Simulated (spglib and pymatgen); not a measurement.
## ZnPS$_{3}$: one structure

ZnPS₃: monoclinic, a = 6.0108 Å, b = 10.4102 Å, c = 7.4926 Å, α = 90.00°, β = 105.37°, γ = 90.00°.

Q: Give the spacings of the planes (0 3 -1) and (1 -1 0) and the angle between them.

A: d(0 3 -1) = 3.128 Å, d(1 -1 0) = 5.064 Å, angle between normals 122.6°; both lie in the zone [-1 -1 -3].

Q: Give the spacings of the planes (-2 2 1) and (2 1 -1) and the angle between them.

A: d(-2 2 1) = 2.583 Å, d(2 1 -1) = 2.861 Å, angle between normals 134.3°; both lie in the zone [-1 0 -2].

Q: Compute d for (1 -2 3) and (-1 3 0) and their interplanar angle.

A: d(1 -2 3) = 1.900 Å, d(-1 3 0) = 2.977 Å, angle between normals 126.1°; both lie in the zone [-9 -3 1].

Structure: Materials Project mp-3342, relaxed with DFT. Worked out with spglib and pymatgen to 0.01 Å.
